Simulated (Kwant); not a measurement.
Computed with Kwant: Hückel tight-binding model, one pz orbital an atom, one spin, coherent transport at 0 K. Conductance is in e²/h.

Model system: π system c1ccc2cc3cc4ccccc4cc3cc2c1 between two chain leads. The π system is taken as planar. Atoms are numbered from 0 in the order of the SMILES. Site energies (eV, carbon 0): [0.0, 0.0, 0.0, 0.0, 0.0, 0.0, 0.0, 0.0, 0.0, 0.0, 0.0, 0.0, 0.0, 0.0, 0.0, 0.0, 0.0, 0.0]. Bonds (i, j, β in eV): (0,1,-3) (1,2,-3) (2,3,-3) (3,4,-3) (4,5,-3) (5,6,-3) (6,7,-3) (7,8,-3) (8,9,-3) (9,10,-3) (10,11,-3) (11,12,-3) (12,13,-3) (13,14,-3) (14,15,-3) (15,16,-3) (16,17,-3) (17,0,-3) (16,3,-3) (14,5,-3) (12,7,-3). Leads: chains of hopping −4.5 eV, joined by −0.6 eV to atoms 4 and 6.

Site energies and bond integrals are typed Hückel values.

Sweep values stay those of the base run.

One input was changed, with this effect: transmission at E = 0 < 1e-12 → 0.0018.

### Question
Which change was it?
(A) contacts moved from atoms [4, 6] to [0, 10]
(B) contacts moved from atoms [4, 6] to [2, 4]
(C) contacts moved from atoms [4, 6] to [0, 1]
(D) contacts moved from atoms [4, 6] to [2, 15]
(E) contacts moved from atoms [4, 6] to [2, 11]
(F) contacts moved from atoms [4, 6] to [0, 17]

### Answer
F, contacts moved from atoms [4, 6] to [0, 17]
